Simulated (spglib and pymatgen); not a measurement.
Simulated powder pattern, Cu Kα1, λ = 1.54056 Å (kinematic, ideal powder, no thermal factors, no anomalous dispersion; the 14 strongest lines at most, above 1 %, up to 2θ = 90°):

```json
[
 {"2θ (°)": "16.29", "I/Imax (%)": "75"},
 {"2θ (°)": "17.18", "I/Imax (%)": "30"},
 {"2θ (°)": "17.50", "I/Imax (%)": "76"},
 {"2θ (°)": "23.18", "I/Imax (%)": "32"},
 {"2θ (°)": "24.34", "I/Imax (%)": "28"},
 {"2θ (°)": "24.81", "I/Imax (%)": "32"},
 {"2θ (°)": "27.67", "I/Imax (%)": "30"},
 {"2θ (°)": "28.46", "I/Imax (%)": "30"},
 {"2θ (°)": "29.06", "I/Imax (%)": "41"},
 {"2θ (°)": "29.85", "I/Imax (%)": "100"},
 {"2θ (°)": "30.04", "I/Imax (%)": "75"},
 {"2θ (°)": "31.11", "I/Imax (%)": "28"},
 {"2θ (°)": "38.43", "I/Imax (%)": "32"},
 {"2θ (°)": "39.81", "I/Imax (%)": "29"}
]
```

To which candidate does the pattern belong?
A. RbVH6SO9, P2₁ (No. 4), a = 6.3005 Å, b = 10.1286 Å, c = 6.7765 Å, α = γ = 90.00°, β = 108.05°
B. KVH6SO9, P2₁ (No. 4), a = 6.2813 Å, b = 9.9509 Å, c = 6.6244 Å, α = γ = 90.00°, β = 107.11°
C. RbVH6SeO9, P2₁ (No. 4), a = 6.4739 Å, b = 10.2309 Å, c = 6.9105 Å, α = γ = 90.00°, β = 108.77°

A, RbVH6SO9, P2₁ (No. 4), a = 6.3005 Å, b = 10.1286 Å, c = 6.7765 Å, α = γ = 90.00°, β = 108.05°

Other candidates: RbVH6SeO9, DFT-relaxed, Materials Project mp-1199880; KVH6SO9, DFT-relaxed, Materials Project mp-560059.

Coordinates from mp-554329 of the Materials Project (computed, not measured). (spglib and pymatgen; tolerance 0.01 Å.)
